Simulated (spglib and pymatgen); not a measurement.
**CaPd3O4 in Pm-3n**

```cif
data_Ca2O8Pd6
_chemical_formula_sum 'Ca2 Pd6 O8'
_space_group_name_H-M_alt 'Pm-3n'
_space_group_IT_number 223
_space_group_name_Hall '-P 4n 2 3'
_cell_length_a 5.76791
_cell_length_b 5.76791
_cell_length_c 5.76791
_cell_angle_alpha 90.000
_cell_angle_beta 90.000
_cell_angle_gamma 90.000
loop_
_atom_site_label
_atom_site_type_symbol
_atom_site_symmetry_multiplicity
_atom_site_Wyckoff_symbol
_atom_site_fract_x
_atom_site_fract_y
_atom_site_fract_z
_atom_site_occupancy
Ca1 Ca 2 a 0.00000 0.00000 0.00000 1
Pd1 Pd 6 c 0.00000 0.50000 0.25000 1
O1 O 8 e 0.25000 0.25000 0.25000 1
```

Problem. Describe the stacking of atomic layers parallel to (110) and the surface mesh of an ideal cut.

Solution. Surface mesh 5.768 Å × 8.157 Å, angle 90.0°, area 47.05 Å². The stacking repeats (up to a lateral shift) every 4.079 Å. Layers (atoms within 0.1 Å grouped), per mesh:

| layer | height (Å) | atoms | formal charge | gap to next (Å) |
|---|---|---|---|---|
| 1 | 0.00 | Pd2 | +4 | 1.02 |
| 2 | 1.02 | Ca2 O4 | -4 | 1.02 |
| 3 | 2.04 | Pd2 | +4 | 1.02 |
| 4 | 3.06 | O4 Pd2 | -4 | 1.02 |

With formal charges Ca +2, Pd +2, O -2: every repeat unit of whole layers carries a dipole, Tasker type III (polar); the ideal cut needs charge compensation.

Structure: Materials Project mp-3315, relaxed with DFT. Analysis: spglib and pymatgen, 0.01 Å.
